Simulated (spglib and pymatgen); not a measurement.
An unreduced description of a crystal follows.

```
CELL_PARAMETERS angstrom
      0.00000     5.86466     0.00000
      2.93233     5.86466     2.93233
      0.00000    -2.93233    -2.93233
ATOMIC_POSITIONS crystal
  Ni 0.32187 0.86847 0.31189
  Ni 0.57187 0.36847 0.31189
  Ni 0.07187 0.36847 0.31189
  Sn 0.82187 0.86847 0.31189
```

### Question
Reduce this cell to its standard setting and name the space group.

### Answer
Cubic, point group m-3m, Pearson symbol cF16; the primitive cell holds 4 atoms. Sites, in one of the equivalent choices of origin:

Space group Fm-3m (No. 225); a = b = c = 5.8647 Å, α = β = γ = 90.00°

```tsv
atom	site	symmetry	x	y	z
Ni	4b	m-3m	0.5000	0.5000	0.5000
Ni	8c	-43m	0.2500	0.2500	0.2500
Sn	4a	m-3m	0.0000	0.0000	0.0000
```

Coordinates from mp-11523 of the Materials Project (computed, not measured). Analysis: spglib and pymatgen, 0.01 Å.
